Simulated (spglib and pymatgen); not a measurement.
EuSiPt: a form to analyse

Space group P2₁3 (No. 198); a = b = c = 6.4270 Å, α = β = γ = 90.00°

| atom | site | symmetry | x | y | z |
|---|---|---|---|---|---|
| Eu | 4a | .3. | 0.6265 | 0.6265 | 0.6265 |
| Si | 4a | .3. | 0.3359 | 0.3359 | 0.3359 |
| Pt | 4a | .3. | 0.9156 | 0.9156 | 0.9156 |

Problem. List the spots of the zero-order Laue zone for the beam along [210].

Solution. one of each Friedel pair, out to 0.76 1/Å (kinematic intensities, thin crystal, no double diffraction; above 0.5 % of the strongest):

```
hkl      g (1/Å)  d (Å)  I (%)
-------  -------  -----  -----
002        0.311  3.213    5.3
1 -2 0     0.348  2.874    100
1 -2 1     0.381  2.624     59
1 -2 -1    0.381  2.624     59
1 -2 2     0.467  2.142     13
1 -2 -2    0.467  2.142     13
1 -2 3     0.582  1.718     21
1 -2 -3    0.582  1.718     21
004        0.622  1.607     70
2 -4 0     0.696  1.437    0.6
2 -4 1     0.713  1.402     20
2 -4 -1    0.713  1.402     20
1 -2 4     0.713  1.402     20
1 -2 -4    0.713  1.402     20
2 -4 2     0.762  1.312    5.3
2 -4 -2    0.762  1.312    5.3
```

Structure: Materials Project mp-1103258, relaxed with DFT. (spglib and pymatgen; tolerance 0.01 Å.)
